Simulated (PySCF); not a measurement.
Gas-phase reaction: GeF₄ + 2 GeH₃ = 3 GeH₂ + 4 F

Computed with PySCF (xtb for GFN2) and rigid-rotor harmonic-oscillator thermochemistry at 1 bar. † marks an energy on the PBE0/def2-TZVP geometry and frequencies; other levels use their own. MP2 freezes the core. 6-31G* has spherical d functions here. Open shells (unrestricted): GeH₃ (multiplicity 2), F (multiplicity 2, electronic degeneracy 6); the rest are closed-shell singlets. GFN2 has no spin-polarisation term. Spin-orbit splitting is ignored; it lowers the true energy and changes the entropy of F. B3LYP is the form with VWN-RPA correlation. Ge: all electrons, no relativistic terms. GeH₃, GeH₂: computed as isolated molecules; such fragments, hydroxides, amides, oligomers or adducts are transient or little studied in the gas. MP2 isn't extrapolated to the basis-set limit; its ΔH°(298 K) is 1882.0 kJ in def2-SVP and 1974.2 kJ in def2-TZVPP. The harmonic model lacks anharmonicity and excited electronic states, which grow with temperature; levels with a mode under 35 cm⁻¹ are left out.

| level | ΔE electronic, kJ | ΔH°(298 K), kJ | ΔS°(298 K), J/K | ΔG°(2000 K), kJ |
|---|---|---|---|---|
| B3LYP/6-31G* | 1770 | 1742 | 540 | 657 |
| GFN2-xTB | 1407 | 1385 | 521 | 347 |
| HF/6-31G* | 1334 | 1303 | 546 | 202 |
| M06-2X/def2-TZVP† | 1923 | 1894 | 540 | 808 |
| MP2/def2-SVP† | 1911 | 1882 | 540 | 796 |
| r2SCAN/def2-TZVP† | 1915 | 1886 | 540 | 800 |
ΔH° is lowest at HF/6-31G* and highest at M06-2X/def2-TZVP†. No reference value is set beside these.
